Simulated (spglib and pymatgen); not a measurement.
**KEr$_{2}$Cu$_{3}$Se$_{5}$ structure problem**

Space group Cmcm (No. 63); a = 4.1111 Å, b = 14.4133 Å, c = 17.0204 Å, α = 90.00°, β = 90.00°, γ = 90.00°

| atom | site | symmetry | x | y | z |
|---|---|---|---|---|---|
| K | 4c | m2m | 0.0000 | 0.0622 | 0.7500 |
| Er | 8f | m.. | 0.0000 | 0.1922 | 0.0931 |
| Cu | 4c | m2m | 0.0000 | 0.6596 | 0.2500 |
| Cu | 8f | m.. | 0.0000 | 0.4163 | 0.0299 |
| Se | 8f | m.. | 0.0000 | 0.5599 | 0.1184 |
| Se | 4c | m2m | 0.0000 | 0.2491 | 0.2500 |
| Se | 8f | m.. | 0.0000 | 0.1660 | 0.5705 |

**Question.** Which reflections appear in the electron diffraction pattern down [100]?

**Answer.** one of each Friedel pair, out to 0.33 1/Å (kinematic intensities, thin crystal, no double diffraction; above 0.5 % of the strongest):

```
hkl     g (1/Å)  d (Å)  I (%)
------  -------  -----  -----
002       0.118  8.510    9.1
020       0.139  7.207     17
021       0.151  6.636    6.0
0 2 -1    0.151  6.636    6.0
023       0.224  4.458    1.6
0 2 -3    0.224  4.458    1.6
004       0.235  4.255    2.6
040       0.278  3.603    1.6
041       0.284  3.525    4.1
0 4 -1    0.284  3.525    4.1
042       0.301  3.318    7.5
0 4 -2    0.301  3.318    7.5
025       0.325  3.078     16
0 2 -5    0.325  3.078     16
043       0.329  3.042    1.9
0 4 -3    0.329  3.042    1.9
```

Structure: Materials Project mp-1192275, relaxed with DFT. Worked out with spglib and pymatgen to 0.01 Å.
